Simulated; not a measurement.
We look at the energy of the reaction as written. Reaction: 1/2 cell B + 1/4 N2 (gas) → cell A. The sign is products less reactants.

Cell A: a slab of TaN (rock salt, Fm-3m) cut along (100), 11 atoms, square cell of 3.12 Å (9.8 Å²), symmetry P4mm, 10.5 Å thick under 15 Å of vacuum, in-plane vectors held at the crystal's; planes from bottom to top: TaN × 3 | Ta | N × 2 | Ta | N, its two faces unlike (dipole correction applied); added, foreign or displaced atoms, above the top plane: N bound to 1 N at 1.47 Å; partly filled levels (a metallic host or states in the gap) with PBE; spin state with PBE: no moments, k-point mesh 10×10×1.
```xyz
11
Lattice="3.1235 0.0000 0.0000 0.0000 3.1235 0.0000 0.0000 0.0000 25.9363" Properties=species:S:1:pos:R:3 pbc="T T T"
Ta     0.0000     0.0000     8.0786
N      1.5617     1.5617     7.6744
N      0.0000     0.0000    10.2395
Ta     1.5617     1.5617    10.0190
Ta     0.0000     0.0000    12.4849
N      1.5617     1.5617    12.2122
N      0.0000     0.0000    14.9527
Ta     1.5617     1.5617    14.4491
Ta     0.0000     0.0000    17.2046
N      1.5617     1.5617    16.6628
N      1.5617     1.5617    18.1308
```

Cell B: a slab of TaN (rock salt, Fm-3m) cut along (100), 21 atoms, square cell of 4.42 Å (19.5 Å²), symmetry P4mm, 10.3 Å thick under 16 Å of vacuum, in-plane vectors held at the crystal's; planes from bottom to top: Ta2N2 × 5 | N, its two faces unlike (dipole correction applied); added, foreign or displaced atoms, above the top plane: N bound to 1 N at 1.44 Å; partly filled levels (a metallic host or states in the gap) with PBE; spin state with PBE: no moments, k-point mesh 7×7×1.
```yaml
crystal:
  lattice:
    - [4.41724, 0.00000, 0.00000]
    - [0.00000, 4.41724, 0.00000]
    - [0.00000, 0.00000, 25.93628]
  atoms:
    - { symbol: N, position: [0.00000, 0.50000, 0.29796] }
    - { symbol: Ta, position: [0.00000, 0.00000, 0.31382] }
    - { symbol: Ta, position: [0.50000, 0.50000, 0.31382] }
    - { symbol: N, position: [0.50000, 0.00000, 0.30026] }
    - { symbol: Ta, position: [0.00000, 0.50000, 0.38693] }
    - { symbol: N, position: [0.00000, 0.00000, 0.39610] }
    - { symbol: Ta, position: [0.50000, 0.00000, 0.39084] }
    - { symbol: N, position: [0.50000, 0.50000, 0.39610] }
    - { symbol: N, position: [0.00000, 0.50000, 0.47043] }
    - { symbol: Ta, position: [0.00000, 0.00000, 0.48283] }
    - { symbol: Ta, position: [0.50000, 0.50000, 0.48283] }
    - { symbol: N, position: [0.50000, 0.00000, 0.47863] }
    - { symbol: Ta, position: [0.00000, 0.50000, 0.55416] }
    - { symbol: N, position: [0.00000, 0.00000, 0.56942] }
    - { symbol: Ta, position: [0.50000, 0.00000, 0.57007] }
    - { symbol: N, position: [0.50000, 0.50000, 0.56942] }
    - { symbol: N, position: [0.00000, 0.50000, 0.63788] }
    - { symbol: Ta, position: [0.00000, 0.00000, 0.65112] }
    - { symbol: Ta, position: [0.50000, 0.50000, 0.65112] }
    - { symbol: N, position: [0.50000, 0.00000, 0.65948] }
    - { symbol: N, position: [0.00000, 0.50000, 0.69350] }
```

Reference: an isolated N2 molecule (singlet) in a box of 11 × 11 × 13 Å.

Plane-wave PAW calculations with the program, its default PAW set, cutoff 420 eV, 500 eV for r2SCAN. The structures are at rest with PBE, within the held lattices; other levels are single points on them. Neutral cells; Fermi-Dirac smearing of at most 0.05 eV in the solids, energies taken to zero width. The lattices are those relaxed with PBE, so at other levels the solids can be strained, which adds to the spread. Larger cells are relaxed from a start prepared with the learned potential CHGNet till forces fall under 0.03 eV/Å, which some starts already meet. A dispersion term (D3(BJ), or D4 for r2SCAN) was computed beside these levels and is taken off wherever the name lacks it. Nuclei at rest; no vibrational terms. Cells are local rest points, mostly with their start's symmetry. The runs are scalar-relativistic, without spin-orbit coupling. No correction for cell size. Cell A has symmetry P4mm and got no random move, so less symmetric positions, which may lie lower, weren't tried. Cell B has symmetry P4mm and got no random move, so less symmetric positions, which may lie lower, weren't tried.

Q: What is the computed value (PBE)?

A: 0.81 eV, for 1/2 cell B + 1/4 N2 (gas) → cell A.

Q: List the value at the remaining levels and say how far they part.

A: 
| Level | value (eV) | less PBE |
|---|---|---|
| r2SCAN | 0.70 | -0.11 |

The levels span 0.11 eV, from r2SCAN (0.70) to PBE (0.81).
